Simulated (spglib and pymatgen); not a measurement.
Here is the system:

```
CELL_PARAMETERS angstrom
      4.95181     2.85893     3.15782
     -4.95181     2.85893     3.15782
      0.00000    -5.71785     3.15782
ATOMIC_POSITIONS crystal
  Gd 0.38907 0.68850 0.85668
  Gd 0.61093 0.31150 0.14332
  Gd 0.85668 0.38907 0.68850
  Gd 0.14332 0.61093 0.31150
  Gd 0.68850 0.85668 0.38907
  Gd 0.31150 0.14332 0.61093
  W  0.00000 0.00000 0.00000
  O  0.03212 0.70804 0.92721
  O  0.96788 0.29196 0.07279
  O  0.92721 0.03212 0.70804
  O  0.07279 0.96788 0.29196
  O  0.70804 0.92721 0.03212
  O  0.29196 0.07279 0.96788
  O  0.17719 0.43490 0.59112
  O  0.82281 0.56510 0.40888
  O  0.59112 0.17719 0.43490
  O  0.40888 0.82281 0.56510
  O  0.43490 0.59112 0.17719
  O  0.56510 0.40888 0.82281
```

Task: Find the space group, the conventional cell and the occupied Wyckoff positions.

Result: Trigonal, point group -3, Pearson symbol hR19; the primitive cell holds 19 atoms. Sites, in one of the equivalent choices of origin:

Space group R-3, hexagonal axes (No. 148); a = b = 9.904 Å, c = 9.473 Å, α = β = 90.00°, γ = 120.00°

```json
[
 {"atom": "Gd", "site": "18f", "symmetry": "1", "x": "0.2896", "y": "0.4110", "z": "0.0219"},
 {"atom": "W", "site": "3a", "symmetry": "-3.", "x": "0.0000", "y": "0.0000", "z": "0.0000"},
 {"atom": "O", "site": "18f", "symmetry": "1", "x": "0.1811", "y": "0.1430", "z": "0.1109"},
 {"atom": "O", "site": "18f", "symmetry": "1", "x": "0.1095", "y": "0.4766", "z": "0.0677"}
]
```

The structure is the DFT-relaxed one (GGA, GGA+U or r2SCAN) of Materials Project entry mp-753421. Worked out with spglib and pymatgen to 0.01 Å.
